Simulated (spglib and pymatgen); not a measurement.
The cell below is in an arbitrary setting: basis, origin, orientation and order of atoms are not standard.

```cif
data_Ca10N12Ru4
_chemical_formula_sum 'Ca10 N12 Ru4'
_space_group_name_H-M_alt 'P 1'
_space_group_IT_number 1
_cell_length_a 5.99258
_cell_length_b 10.08703
_cell_length_c 14.31879
_cell_angle_alpha 120.711
_cell_angle_beta 115.457
_cell_angle_gamma 32.688
loop_
_space_group_symop_operation_xyz
  'x, y, z'
loop_
_atom_site_label
_atom_site_type_symbol
_atom_site_fract_x
_atom_site_fract_y
_atom_site_fract_z
_atom_site_occupancy
Ca1 Ca 0.06030 0.10277 0.73992 1
Ca2 Ca 0.35784 0.33208 0.02119 1
Ca3 Ca 0.61742 0.82421 0.23992 1
Ca4 Ca 0.31988 0.35106 0.52119 1
Ca5 Ca 0.06030 0.48339 0.80174 1
Ca6 Ca 0.58682 0.52982 0.27083 1
Ca7 Ca 0.09090 0.77778 0.77083 1
Ca8 Ca 0.61742 0.20483 0.30174 1
Ca9 Ca 0.35784 0.95654 0.52047 1
Ca10 Ca 0.31988 0.97552 0.02047 1
N1 N 0.77572 0.47752 0.10769 1
N2 N 0.90712 0.61601 0.37487 1
N3 N 0.90200 0.83008 0.93397 1
N4 N 0.91386 0.78863 0.14700 1
N5 N 0.90200 0.91438 0.60769 1
N6 N 0.91386 0.94397 0.39466 1
N7 N 0.90712 0.12333 0.16679 1
N8 N 0.77060 0.69159 0.66679 1
N9 N 0.76386 0.36363 0.64700 1
N10 N 0.77572 0.39322 0.43397 1
N11 N 0.76386 0.51897 0.89466 1
N12 N 0.77060 0.18427 0.87487 1
Ru1 Ru 0.02280 0.85038 0.07947 1
Ru2 Ru 0.65492 0.45722 0.96219 1
Ru3 Ru 0.02280 0.77328 0.46219 1
Ru4 Ru 0.65492 0.53432 0.57947 1
```

Question: What is the symmetry of this crystal? Give space group, standard cell and sites.

Answer: Monoclinic, point group 2/m, Pearson symbol mS52; the primitive cell holds 26 atoms. Sites, in one of the equivalent choices of origin:

Space group C2/c (No. 15); a = 10.0870 Å, b = 6.4727 Å, c = 12.6194 Å, α = 90.00°, β = 102.70°, γ = 90.00°

```json
[
 {"atom": "Ca", "site": "4e", "symmetry": "2", "x": "0.0000", "y": "0.3740", "z": "0.2500"},
 {"atom": "Ca", "site": "8f", "symmetry": "1", "x": "0.0626", "y": "0.2595", "z": "0.0004"},
 {"atom": "Ca", "site": "8f", "symmetry": "1", "x": "0.1594", "y": "0.1107", "z": "0.7191"},
 {"atom": "Ru", "site": "8f", "symmetry": "1", "x": "0.2299", "y": "0.0920", "z": "0.4414"},
 {"atom": "N", "site": "8f", "symmetry": "1", "x": "0.3577", "y": "0.0341", "z": "0.3540"},
 {"atom": "N", "site": "8f", "symmetry": "1", "x": "0.2947", "y": "0.0316", "z": "0.5869"},
 {"atom": "N", "site": "8f", "symmetry": "1", "x": "0.0462", "y": "0.0375", "z": "0.3738"}
]
```

The structure is the DFT-relaxed one (GGA, GGA+U or r2SCAN) of Materials Project entry mp-1029860. Analysis: spglib and pymatgen, 0.01 Å.
